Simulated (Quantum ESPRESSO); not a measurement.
Quadrupole interaction in Rb$_{2}$NaYF$_{6}$

```
CELL_PARAMETERS angstrom
      0.00000     4.51342     4.51342
      4.51342     0.00000     4.51342
      4.51342     4.51342     0.00000
ATOMIC_POSITIONS crystal
  Rb 0.75000 0.75000 0.75000
  Rb 0.25000 0.25000 0.25000
  Na 0.50000 0.50000 0.50000
  Y  0.00000 0.00000 0.00000
  F  0.75750 0.24250 0.24250
  F  0.24250 0.75750 0.75750
  F  0.24250 0.75750 0.24250
  F  0.75750 0.24250 0.75750
  F  0.24250 0.24250 0.75750
  F  0.75750 0.75750 0.24250
```
The geometry is a computed Materials Project entry, not a measured one. It is Rb2NaYF6 in Fm-3m; whether this form has been observed was not checked. Stability against distortions was not tested. Forces on the atoms reach 0.17 eV/Å at this level. The run has no spin polarisation.

Computed: field gradients by the PAW reconstruction of the field gradient on a scalar-relativistic PBE ground state (a modified build of Quantum ESPRESSO, JTH datasets), 30 Ha, k-mesh 5×5×5 through Γ.

```csv
site,site symmetry,Vzz (10²¹ V/m²),η_Q,∣C_Q∣ (MHz)
"Rb (atoms 1, 2)",-43m,0,–,0 (⁸⁵Rb)
Na (atom 3),m-3m,0,–,0 (²³Na)
Y (atom 4),m-3m,0,–,–
"F (atoms 5, 6, 7, 8, 9, 10)",4mm,0.93,0.00,–
```

Quadrupole moments taken as inputs (sizes, barn, from the tables of PySCF and pymatgen): ⁸⁵Rb 0.276, ²³Na 0.104.

Principal values are ordered |Vxx| ≤ |Vyy| ≤ |Vzz|, η = (Vxx − Vyy)/Vzz, and C_Q = eQVzz/h is given by its size. Cores are frozen. Against all-electron runs on small test molecules, this scheme's |Vzz| missed by −6 to +4 % (−29 % in KF) on F.
